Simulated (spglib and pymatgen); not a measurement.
Input:

```cif
data_CuGe6La2
_chemical_formula_sum 'La2 Cu1 Ge6'
_space_group_name_H-M_alt 'P 1'
_space_group_IT_number 1
_cell_length_a 4.22790
_cell_length_b 11.33294
_cell_length_c 11.33294
_cell_angle_alpha 21.229
_cell_angle_beta 90.000
_cell_angle_gamma 90.000
loop_
_space_group_symop_operation_xyz
  'x, y, z'
loop_
_atom_site_label
_atom_site_type_symbol
_atom_site_fract_x
_atom_site_fract_y
_atom_site_fract_z
_atom_site_occupancy
La1 La 0.00000 0.00172 0.00172 1
La2 La 0.00000 0.67084 0.67084 1
Cu1 Cu 0.50000 0.22760 0.22760 1
Ge1 Ge 0.00000 0.28357 0.28357 1
Ge2 Ge 0.00000 0.39456 0.39456 1
Ge3 Ge 0.50000 0.55298 0.55298 1
Ge4 Ge 0.50000 0.11898 0.11898 1
Ge5 Ge 0.50000 0.89615 0.89615 1
Ge6 Ge 0.50000 0.78459 0.78459 1
```

### Question
Find the space group, the conventional cell and the occupied Wyckoff positions.

### Answer
Orthorhombic, point group mm2, Pearson symbol oS18; the primitive cell holds 9 atoms. Sites, in one of the equivalent choices of origin:

Space group Amm2 (No. 38); a = 4.2279 Å, b = 4.1750 Å, c = 22.2781 Å, α = 90.00°, β = 90.00°, γ = 90.00°

```tsv
atom	site	symmetry	x	y	z
La	2a	mm2	0.0000	0.0000	0.9983
La	2a	mm2	0.0000	0.0000	0.3292
Cu	2b	mm2	0.5000	0.5000	0.2724
Ge	2a	mm2	0.0000	0.0000	0.7164
Ge	2a	mm2	0.0000	0.0000	0.6054
Ge	2b	mm2	0.5000	0.5000	0.9470
Ge	2b	mm2	0.5000	0.5000	0.3810
Ge	2b	mm2	0.5000	0.5000	0.6038
Ge	2b	mm2	0.5000	0.5000	0.7154
```

Structure: Materials Project mp-1095038, relaxed with DFT. Analysis: spglib and pymatgen, 0.01 Å.
